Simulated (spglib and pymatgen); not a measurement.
Given:

```yaml
crystal:
  lattice:
    - [14.78312, 0.00000, 0.00000]
    - [0.00000, 10.11084, 0.00000]
    - [0.00000, 0.00000, 9.34250]
  atoms:
    - { symbol: Rb, position: [0.17199, 0.00456, 0.93843] }
    - { symbol: Rb, position: [0.82801, 0.99544, 0.06157] }
    - { symbol: Rb, position: [0.32801, 0.99544, 0.43843] }
    - { symbol: Rb, position: [0.67199, 0.00456, 0.56157] }
    - { symbol: Rb, position: [0.67199, 0.49544, 0.56157] }
    - { symbol: Rb, position: [0.32801, 0.50456, 0.43843] }
    - { symbol: Rb, position: [0.82801, 0.50456, 0.06157] }
    - { symbol: Rb, position: [0.17199, 0.49544, 0.93843] }
    - { symbol: Ce, position: [0.49443, 0.75000, 0.92138] }
    - { symbol: Ce, position: [0.50557, 0.25000, 0.07862] }
    - { symbol: Ce, position: [0.00557, 0.25000, 0.42138] }
    - { symbol: Ce, position: [0.99443, 0.75000, 0.57862] }
    - { symbol: I, position: [0.31906, 0.75000, 0.12072] }
    - { symbol: I, position: [0.68094, 0.25000, 0.87928] }
    - { symbol: I, position: [0.18094, 0.25000, 0.62072] }
    - { symbol: I, position: [0.81906, 0.75000, 0.37928] }
    - { symbol: I, position: [0.42573, 0.04542, 0.83166] }
    - { symbol: I, position: [0.57427, 0.95458, 0.16834] }
    - { symbol: I, position: [0.07427, 0.95458, 0.33166] }
    - { symbol: I, position: [0.92573, 0.04542, 0.66834] }
    - { symbol: I, position: [0.92573, 0.45458, 0.66834] }
    - { symbol: I, position: [0.07427, 0.54542, 0.33166] }
    - { symbol: I, position: [0.57427, 0.54542, 0.16834] }
    - { symbol: I, position: [0.42573, 0.45458, 0.83166] }
    - { symbol: I, position: [0.49054, 0.75000, 0.57337] }
    - { symbol: I, position: [0.50946, 0.25000, 0.42663] }
    - { symbol: I, position: [0.00946, 0.25000, 0.07337] }
    - { symbol: I, position: [0.99054, 0.75000, 0.92663] }
    - { symbol: I, position: [0.20399, 0.75000, 0.65795] }
    - { symbol: I, position: [0.79601, 0.25000, 0.34205] }
    - { symbol: I, position: [0.29601, 0.25000, 0.15795] }
    - { symbol: I, position: [0.70399, 0.75000, 0.84205] }
```

### Question
Reduce this cell to its standard setting and name the space group.

### Answer
Orthorhombic, point group mmm, Pearson symbol oP32; the primitive cell holds 32 atoms. Sites, in one of the equivalent choices of origin:

Space group Pnma (No. 62); a = 14.783 Å, b = 10.111 Å, c = 9.343 Å, α = β = γ = 90.00°

| atom | site | symmetry | x | y | z |
|---|---|---|---|---|---|
| Rb | 8d | 1 | 0.1720 | 0.0046 | 0.9384 |
| Ce | 4c | .m. | 0.0056 | 0.2500 | 0.4214 |
| I | 4c | .m. | 0.1809 | 0.2500 | 0.6207 |
| I | 8d | 1 | 0.0743 | 0.5454 | 0.3317 |
| I | 4c | .m. | 0.0095 | 0.2500 | 0.0734 |
| I | 4c | .m. | 0.2960 | 0.2500 | 0.1580 |

Structure: Materials Project mp-1210060, relaxed with DFT. By spglib and pymatgen, symprec 0.01 Å.
